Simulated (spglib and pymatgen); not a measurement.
Space group Fm-3m (No. 225); a = 7.930 Å, b = 7.930 Å, c = 7.930 Å, α = 90.00°, β = 90.00°, γ = 90.00°

| atom | site | symmetry | x | y | z |
|---|---|---|---|---|---|
| Sr | 8c | -43m | 0.2500 | 0.2500 | 0.2500 |
| Cr | 4b | m-3m | 0.5000 | 0.5000 | 0.5000 |
| Re | 4a | m-3m | 0.0000 | 0.0000 | 0.0000 |
| O | 24e | 4m.m | 0.0000 | 0.0000 | 0.2486 |

Generate every atomic position in the conventional cell.

40 atoms, in fractional coordinates:

```csv
atom,x,y,z
Sr,0.2500,0.2500,0.2500
Sr,0.2500,0.2500,0.7500
Sr,0.2500,0.7500,0.2500
Sr,0.2500,0.7500,0.7500
Sr,0.7500,0.2500,0.2500
Sr,0.7500,0.2500,0.7500
Sr,0.7500,0.7500,0.2500
Sr,0.7500,0.7500,0.7500
Cr,0.0000,0.0000,0.5000
Cr,0.0000,0.5000,0.0000
Cr,0.5000,0.0000,0.0000
Cr,0.5000,0.5000,0.5000
Re,0.0000,0.0000,0.0000
Re,0.0000,0.5000,0.5000
Re,0.5000,0.0000,0.5000
Re,0.5000,0.5000,0.0000
O,0.0000,0.0000,0.2486
O,0.0000,0.0000,0.7514
O,0.0000,0.2486,0.0000
O,0.0000,0.2514,0.5000
O,0.0000,0.5000,0.2514
O,0.0000,0.5000,0.7486
O,0.0000,0.7486,0.5000
O,0.0000,0.7514,0.0000
O,0.2486,0.0000,0.0000
O,0.2486,0.5000,0.5000
O,0.2514,0.0000,0.5000
O,0.2514,0.5000,0.0000
O,0.5000,0.0000,0.2514
O,0.5000,0.0000,0.7486
O,0.5000,0.2486,0.5000
O,0.5000,0.2514,0.0000
O,0.5000,0.5000,0.2486
O,0.5000,0.5000,0.7514
O,0.5000,0.7486,0.0000
O,0.5000,0.7514,0.5000
O,0.7486,0.0000,0.5000
O,0.7486,0.5000,0.0000
O,0.7514,0.0000,0.0000
O,0.7514,0.5000,0.5000
```

Coordinates from mp-1205958 of the Materials Project (computed, not measured). Analysis: spglib and pymatgen, 0.01 Å.
